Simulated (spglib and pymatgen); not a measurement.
Simulated powder pattern, Cu Kα, λ = 1.54184 Å (kinematic, ideal powder, no thermal factors, no anomalous dispersion; the 14 strongest lines at most, above 1 %, up to 2θ = 90°):

```
2θ (°)  I/Imax (%)
------  ----------
21.01           16
29.89           14
36.82          100
42.78           49
48.13          8.1
53.06          6.1
62.10           32
66.33          4.0
70.43          2.7
74.43           37
78.35           11
82.22          1.9
86.05          3.4
```

### Question
Pick the candidate that matches the pattern.
(A) HoGa3, P6₃/mmc (No. 194), a = b = 6.0756 Å, c = 9.3514 Å, α = β = 90.00°, γ = 120.00°
(B) HoGa3, Pm-3m (No. 221), a = b = c = 4.2275 Å, α = β = γ = 90.00°
(C) HoEr, P-6m2 (No. 187), a = b = 3.5629 Å, c = 5.7215 Å, α = β = 90.00°, γ = 120.00°
(D) Ho5Ga3, P6₃/mcm (No. 193), a = b = 8.5211 Å, c = 6.5103 Å, α = β = 90.00°, γ = 120.00°

### Answer
B, HoGa3, Pm-3m (No. 221), a = b = c = 4.2275 Å, α = β = γ = 90.00°

Other candidates: HoGa3, DFT-relaxed, Materials Project mp-1188285; Ho5Ga3, DFT-relaxed, Materials Project mp-570816; HoEr, DFT-relaxed, Materials Project mp-1223785.

The structure is the DFT-relaxed one (GGA, GGA+U or r2SCAN) of Materials Project entry mp-2688. Worked out with spglib and pymatgen to 0.01 Å.
